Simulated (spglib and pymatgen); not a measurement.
K₃GaTe₃ structure problem

```yaml
crystal:
  lattice:
    - [8.65402, 0.00000, 0.00000]
    - [0.00000, 13.76439, 0.00000]
    - [-6.90162, 0.00000, 8.98800]
  atoms:
    - { symbol: K, position: [0.66470, 0.90580, 0.39957] }
    - { symbol: K, position: [0.33530, 0.09420, 0.60043] }
    - { symbol: K, position: [0.33530, 0.40580, 0.10043] }
    - { symbol: K, position: [0.66470, 0.59420, 0.89957] }
    - { symbol: K, position: [0.87749, 0.18989, 0.59056] }
    - { symbol: K, position: [0.12251, 0.81011, 0.40944] }
    - { symbol: K, position: [0.12251, 0.68989, 0.90944] }
    - { symbol: K, position: [0.87749, 0.31011, 0.09056] }
    - { symbol: K, position: [0.63750, 0.61450, 0.47517] }
    - { symbol: K, position: [0.36250, 0.38550, 0.52483] }
    - { symbol: K, position: [0.36250, 0.11450, 0.02483] }
    - { symbol: K, position: [0.63750, 0.88550, 0.97517] }
    - { symbol: Ga, position: [0.93473, 0.93559, 0.83482] }
    - { symbol: Ga, position: [0.06527, 0.06441, 0.16518] }
    - { symbol: Ga, position: [0.06527, 0.43559, 0.66518] }
    - { symbol: Ga, position: [0.93473, 0.56441, 0.33482] }
    - { symbol: Te, position: [0.83550, 0.38998, 0.37147] }
    - { symbol: Te, position: [0.16450, 0.61002, 0.62853] }
    - { symbol: Te, position: [0.16450, 0.88998, 0.12853] }
    - { symbol: Te, position: [0.83550, 0.11002, 0.87147] }
    - { symbol: Te, position: [0.64369, 0.68689, 0.18468] }
    - { symbol: Te, position: [0.35631, 0.31311, 0.81532] }
    - { symbol: Te, position: [0.35631, 0.18689, 0.31532] }
    - { symbol: Te, position: [0.64369, 0.81311, 0.68468] }
    - { symbol: Te, position: [0.13229, 0.55529, 0.23180] }
    - { symbol: Te, position: [0.86771, 0.44471, 0.76820] }
    - { symbol: Te, position: [0.86771, 0.05529, 0.26820] }
    - { symbol: Te, position: [0.13229, 0.94471, 0.73180] }
```

Give it as an XYZ file.


```xyz
28
Lattice="8.6540 0.0000 0.0000 0.0000 13.7644 0.0000 -6.9016 0.0000 8.9880" Properties=species:S:1:pos:R:3 pbc="T T T"
K      2.9946    12.4678     3.5913
K     -1.2422     1.2966     5.3967
K      2.2086     5.5856     0.9027
K     -0.4562     8.1788     8.0853
K      3.5180     2.6137     5.3080
K     -1.7656    11.1507     3.6800
K     -5.2164     9.4959     8.1740
K      6.9688     4.2685     0.8140
K      2.2375     8.4582     4.2708
K     -0.4851     5.3062     4.7172
K      2.9657     1.5760     0.2232
K     -1.2133    12.1884     8.7648
Ga     2.3276    12.8778     7.5034
Ga    -0.5752     0.8866     1.4846
Ga    -4.0260     5.9956     5.9786
Ga     5.7784     7.7688     3.0094
Te     4.6667     5.3678     3.3388
Te    -2.9143     8.3966     5.6492
Te     0.5365    12.2500     1.1552
Te     1.2159     1.5144     7.8328
Te     4.2959     9.4546     1.6599
Te    -2.5435     4.3098     7.3281
Te     0.9073     2.5724     2.8341
Te     0.8451    11.1920     6.1539
Te    -0.4550     7.6432     2.0834
Te     2.2074     6.1212     6.9046
Te     5.6582     0.7610     2.4106
Te    -3.9058    13.0034     6.5774
```

Structure: Materials Project mp-541688, relaxed with DFT. (spglib and pymatgen; tolerance 0.01 Å.)
